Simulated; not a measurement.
Relaxation path of Zr(CH3)3(OH) (start shape: square planar, trans C/C, C/O). Level of theory: PBE0-D3(BJ)/def2-TZVP with def2 ECPs, restricted.

```xyz
15

Zr     0.3870     0.0000    -0.0586
O      2.7526     0.0000    -0.0586
H      3.1625     0.0000     0.8205
C      0.3870     2.4637    -0.0586
H      0.3870     2.8276    -1.0861
H     -0.5028     2.8276     0.4551
H      1.2768     2.8276     0.4551
C     -2.0767     0.0000    -0.0586
H     -2.4405     0.0000    -1.0861
H     -2.4405    -0.8898     0.4551
H     -2.4405     0.8898     0.4551
C      0.3870    -2.4637    -0.0586
H      0.3870    -2.8276     0.9689
H     -0.5028    -2.8276    -0.5723
H      1.2768    -2.8276    -0.5723
```
Charge 0, spin multiplicity 1.

Energy above the end point at the optimiser's evaluations (trial steps that it rejected included):

(evaluation, kcal/mol): (1, 112.03); (2, 85.26); (4, 60.82); (5, 55.14); (7, 50.91); (8, 49.55); (10, 45.92); (11, 43.36); (13, 36.68); (14, 31.83); (15, 26.00); (17, 14.65); (18, 10.51); (20, 3.83); (21, 2.00); (23, 0.57); (24, 0.13); (26, 0.05); (27, 0.04); (29, 0.03); (30, 0.03); (31, 0.03); (33, 0.02); (34, 0.01); (36, 0.01); (37, 0.01); (39, 0.01); (40, 0.00); (42, 0.00); (43, 0.00)

Distances along the way (Å):

```csv
evaluation,Zr1–O2,Zr1–C12,Zr1–C8
1,2.37,2.46,2.46
9,1.95,2.24,2.28
17,1.95,2.21,2.25
26,1.91,2.23,2.23
34,1.91,2.23,2.23
43,1.91,2.23,2.23
```

Outcome: the intended bonds are there, in a shape that is tetrahedral; minimum (C1).
